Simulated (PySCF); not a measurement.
Gas-phase reaction: 3 AlH(CH3)2 + C5H8 (cyclic) = 3 AlCH3 + 2 C4H10 (isobutane)

Method: PySCF energies plus ideal-gas RRHO corrections (1 bar). † marks an energy on the PBE0/def2-TZVP geometry and frequencies. MP2 freezes the core. All species are closed-shell singlets. AlH(CH3)2, AlCH3: computed as isolated molecules; such fragments, hydroxides, amides, oligomers or adducts are transient or little studied in the gas. MP2 isn't extrapolated to the basis-set limit.

M06-2X/def2-TZVP† gives ΔH°(298 K) = 210 kJ.

Question: What do MP2/def2-SVP†, LDA/def2-TZVP†, PBE/def2-TZVP† give?

Answer: MP2/def2-SVP†: 216 kJ; LDA/def2-TZVP†: 237 kJ; PBE/def2-TZVP†: 227 kJ. For scale, ΔH°(298 K) is 210 kJ at this level, 227 kJ at ωB97M-V/def2-TZVP†, and runs from 168 to 281 kJ over the 17 levels computed.
